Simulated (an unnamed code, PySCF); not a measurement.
Gas-phase reaction in SMILES: C=C([SiH3])COC [3-methoxyprop-1-en-2-ylsilane] + 6 [H][H] (H2) → 4 C (CH4) + O (H2O) + [SiH4] (SiH4)
Each molecule is optimised on its own at B3LYP-D3(BJ)/def2-TZVP (unnamed code), one conformer each, not searched for the lowest.

Quantity: energy of full hydrogenation (0 K, with B3LYP-D3(BJ) harmonic zero-point energies from PySCF), in eV. Cores are frozen in the correlated levels unless marked. No spin-orbit coupling. Non-relativistic. CBS marks a two-point X^-3 extrapolation of the correlation energy; Hartree-Fock from the larger set.

| level | program | energy of full hydrogenation (eV) |
|---|---|---|
| HF/aug-cc-pV(D+d)Z | unnamed code | -5.37 |
| RI-HF/aug-cc-pV(Q+d)Z | unnamed code | -5.17 |
| r2SCAN/def2-TZVPD | unnamed code | -4.41 |
| BHLYP-D4/def2-TZVPD | unnamed code + dftd4 | -4.66 |
| HSE06-D3(BJ)/def2-TZVPD | unnamed code + dftd3 | -4.59 |
| MP2/CBS(cc-pV(T+d)Z,cc-pV(Q+d)Z) | unnamed code | -4.37 |
| RI-MP2/aug-cc-pV(Q+d)Z | unnamed code | -4.37 |
| SCS-MP2/6-31G* | unnamed code | -3.89 |
| SCS-MP2/cc-pV(T+d)Z | unnamed code | -4.41 |
| CCSD(T)/CBS(cc-pV(T+d)Z,cc-pV(Q+d)Z) | unnamed code | -4.42 |
